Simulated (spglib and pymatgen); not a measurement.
Space group Pnma (No. 62); a = 7.3751 Å, b = 5.7220 Å, c = 11.6304 Å, α = 90.00°, β = 90.00°, γ = 90.00°

| atom | site | symmetry | x | y | z |
|---|---|---|---|---|---|
| Ba | 4c | .m. | 0.0233 | 0.2500 | 0.2151 |
| Ba | 4c | .m. | 0.1647 | 0.7500 | 0.4188 |
| Re | 4c | .m. | 0.1693 | 0.7500 | 0.0634 |
| O | 8d | 1 | 0.1763 | 0.0128 | 0.6163 |
| O | 4a | -1 | 0.0000 | 0.0000 | 0.0000 |
| O | 4c | .m. | 0.2225 | 0.2500 | 0.4109 |
| O | 4c | .m. | 0.0186 | 0.7500 | 0.1918 |

Q: Generate every atomic position in the conventional cell.

A: 32 atoms, in fractional coordinates:

```csv
atom,x,y,z
Ba,0.0233,0.2500,0.2151
Ba,0.4767,0.7500,0.7151
Ba,0.5233,0.2500,0.2849
Ba,0.9767,0.7500,0.7849
Ba,0.1647,0.7500,0.4188
Ba,0.3353,0.2500,0.9188
Ba,0.6647,0.7500,0.0812
Ba,0.8353,0.2500,0.5812
Re,0.1693,0.7500,0.0634
Re,0.3307,0.2500,0.5634
Re,0.6693,0.7500,0.4366
Re,0.8307,0.2500,0.9366
O,0.1763,0.0128,0.6163
O,0.1763,0.4872,0.6163
O,0.3237,0.5128,0.1163
O,0.3237,0.9872,0.1163
O,0.6763,0.0128,0.8837
O,0.6763,0.4872,0.8837
O,0.8237,0.5128,0.3837
O,0.8237,0.9872,0.3837
O,0.0000,0.0000,0.0000
O,0.0000,0.5000,0.0000
O,0.5000,0.0000,0.5000
O,0.5000,0.5000,0.5000
O,0.2225,0.2500,0.4109
O,0.2775,0.7500,0.9109
O,0.7225,0.2500,0.0891
O,0.7775,0.7500,0.5891
O,0.0186,0.7500,0.1918
O,0.4814,0.2500,0.6918
O,0.5186,0.7500,0.3082
O,0.9814,0.2500,0.8082
```

Structure: Materials Project mp-505390, relaxed with DFT. (spglib and pymatgen; tolerance 0.01 Å.)
